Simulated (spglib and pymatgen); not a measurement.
SmZnGe in P6₃/mmc

```cif
data_Ge4Sm4Zn4
_chemical_formula_sum 'Sm4 Zn4 Ge4'
_space_group_name_H-M_alt 'P63/mmc'
_space_group_IT_number 194
_space_group_name_Hall '-P 6c 2c'
_cell_length_a 4.22971
_cell_length_b 4.22971
_cell_length_c 16.31313
_cell_angle_alpha 90.000
_cell_angle_beta 90.000
_cell_angle_gamma 120.000
loop_
_atom_site_label
_atom_site_type_symbol
_atom_site_symmetry_multiplicity
_atom_site_Wyckoff_symbol
_atom_site_fract_x
_atom_site_fract_y
_atom_site_fract_z
_atom_site_occupancy
Sm1 Sm 2 b 0.00000 0.00000 0.25000 1
Sm2 Sm 2 a 0.00000 0.00000 0.00000 1
Zn1 Zn 4 f 0.33333 0.66667 0.14309 1
Ge1 Ge 4 f 0.66667 0.33333 0.11559 1
```

**Question.** Do the factor-group analysis of the Γ-point phonons.

**Answer.** Point group 6/mmm, 12 atoms in the primitive cell, 36 modes. Γ = 2A1g + 3B1g + 2E1g + 3E2g + 4A2u + 3B2u + 4E1u + 3E2u. Acoustic: A2u + E1u. IR active: 3A2u + 3E1u. Raman active: 2A1g + 2E1g + 3E2g. Silent: 3B1g + 3B2u + 3E2u. (Labels as in phonopy's character tables, standard setting.)

Structure: Materials Project mp-1208849, relaxed with DFT. By spglib and pymatgen, symprec 0.01 Å.
